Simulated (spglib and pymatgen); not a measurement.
Total pair distribution g(r) of the ideal crystal, all pairs weighted alike, broadened by a Gaussian of σ = 0.08 Å:

| r (Å) | g(r) |
|---|---|
| 1.6 | 0.00 |
| 1.7 | 0.01 |
| 1.8 | 0.27 |
| 1.9 | 1.54 |
| 2.0 | 2.90 |
| 2.1 | 3.05 |
| 2.2 | 1.73 |
| 2.3 | 0.40 |
| 2.4 | 0.03 |
| 2.5 | 0.06 |
| 2.6 | 0.26 |
| 2.7 | 0.73 |
| 2.8 | 2.10 |
| 2.9 | 3.12 |
| 3.0 | 2.07 |
| 3.1 | 1.09 |
| 3.2 | 0.43 |
| 3.3 | 0.15 |
| 3.4 | 0.53 |
| 3.5 | 1.21 |
| 3.6 | 1.42 |
| 3.7 | 0.89 |
| 3.8 | 0.32 |
| 3.9 | 0.24 |
| 4.0 | 0.36 |
| 4.1 | 0.71 |
| 4.2 | 0.68 |
| 4.3 | 0.34 |
| 4.4 | 0.67 |
| 4.5 | 1.81 |
| 4.6 | 2.39 |
| 4.7 | 2.02 |
| 4.8 | 1.02 |
| 4.9 | 0.87 |
| 5.0 | 2.27 |
| 5.1 | 2.43 |
| 5.2 | 0.87 |
| 5.3 | 0.17 |
| 5.4 | 0.04 |
| 5.5 | 0.03 |
| 5.6 | 0.12 |
| 5.7 | 0.31 |
| 5.8 | 0.77 |
| 5.9 | 0.94 |
| 6.0 | 0.85 |

Problem. Pick the candidate that matches the pair distribution.
A. KLiCoO2, C2/m (No. 12), a = 10.9074 Å, b = 3.3888 Å, c = 8.3665 Å, α = γ = 90.00°, β = 120.58°
B. Li3Mn2CoO6, C2 (No. 5), a = 5.2523 Å, b = 8.7476 Å, c = 5.2393 Å, α = γ = 90.00°, β = 112.05°
C. Li4CoRuO6, C2 (No. 5), a = 5.0476 Å, b = 8.7387 Å, c = 5.0927 Å, α = γ = 90.00°, β = 109.35°

Solution. C, Li4CoRuO6, C2 (No. 5), a = 5.0476 Å, b = 8.7387 Å, c = 5.0927 Å, α = γ = 90.00°, β = 109.35°

Other candidates: KLiCoO2, DFT-relaxed, Materials Project mp-753408; Li3Mn2CoO6, DFT-relaxed, Materials Project mp-1304294.

Coordinates from mp-1222544 of the Materials Project (computed, not measured). Worked out with spglib and pymatgen to 0.01 Å.
